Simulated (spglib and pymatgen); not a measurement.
## TlGaF$_{6}$ structure problem

```cif
data_F18Ga3Tl3
_chemical_formula_sum 'Tl3 Ga3 F18'
_space_group_name_H-M_alt 'R-3 :H'
_space_group_IT_number 148
_space_group_name_Hall '-R 3'
_cell_length_a 5.09680
_cell_length_b 5.09680
_cell_length_c 14.18945
_cell_angle_alpha 90.000
_cell_angle_beta 90.000
_cell_angle_gamma 120.000
loop_
_atom_site_label
_atom_site_type_symbol
_atom_site_symmetry_multiplicity
_atom_site_Wyckoff_symbol
_atom_site_fract_x
_atom_site_fract_y
_atom_site_fract_z
_atom_site_occupancy
Tl1 Tl 3 a 0.00000 0.00000 0.00000 1
Ga1 Ga 3 b 0.00000 0.00000 0.50000 1
F1 F 18 f 0.02839 0.36470 0.24414 1
```

**Question.** With the formal charges Tl +3, Ga +3, F -1, give the electrostatic site potentials and the Ewald energy per formula unit.

**Answer.** Ewald energy -126.13 eV per TlGaF6 (-12169 kJ/mol). Potentials: Tl (3a) -27.39 V, Ga (3b) -31.52 V, F (18f) 12.59 V (zero of potential: the cell average). This is the point-charge term alone, without repulsion, polarisation or covalency.

Structure: Materials Project mp-1216587, relaxed with DFT. By spglib and pymatgen, symprec 0.01 Å.
